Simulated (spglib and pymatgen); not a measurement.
**Bi2O3 in P6₃mc**

Space group P6₃mc (No. 186); a = 7.6707 Å, b = 7.6707 Å, c = 5.9256 Å, α = 90.00°, β = 90.00°, γ = 120.00°

```
atom  site  symmetry       x       y       z
----  ----  --------  ------  ------  ------
Bi      6c       .m.  0.1760  0.3520  0.2267
Bi      2b       3m.  0.6667  0.3333  0.2279
O       6c       .m.  0.5381  0.0762  0.0077
O       6c       .m.  0.2557  0.1278  0.3360
```

The cell is strained by -3 % along [110]; perpendicular directions and fractional coordinates are kept.

Q: What space group results, and how do the sites split?

A: Orthorhombic, point group mm2 (order 4, from 12), Pearson symbol oS40. Geometry alone; nothing is said of energy. Sites in one of the equivalent settings:

Space group Cmc2₁ (No. 36); a = 7.441 Å, b = 13.286 Å, c = 5.926 Å, α = 90.00°, β = 90.00°, γ = 90.00°

```json
[
 {"atom": "Bi", "site": "8b", "symmetry": "1", "x": "0.2360", "y": "0.4120", "z": "0.2733"},
 {"atom": "Bi", "site": "4a", "symmetry": "m..", "x": "0.0000", "y": "0.1760", "z": "0.2733"},
 {"atom": "Bi", "site": "4a", "symmetry": "m..", "x": "0.0000", "y": "0.6667", "z": "0.2721"},
 {"atom": "O", "site": "8b", "symmetry": "1", "x": "0.3071", "y": "0.2310", "z": "0.4923"},
 {"atom": "O", "site": "4a", "symmetry": "m..", "x": "0.0000", "y": "0.5381", "z": "0.4923"},
 {"atom": "O", "site": "8b", "symmetry": "1", "x": "0.1917", "y": "0.0639", "z": "0.1640"},
 {"atom": "O", "site": "4a", "symmetry": "m..", "x": "0.0000", "y": "0.1278", "z": "0.6640"}
]
```

Coordinates from mp-1188316 of the Materials Project (computed, not measured). Analysis: spglib and pymatgen, 0.01 Å.
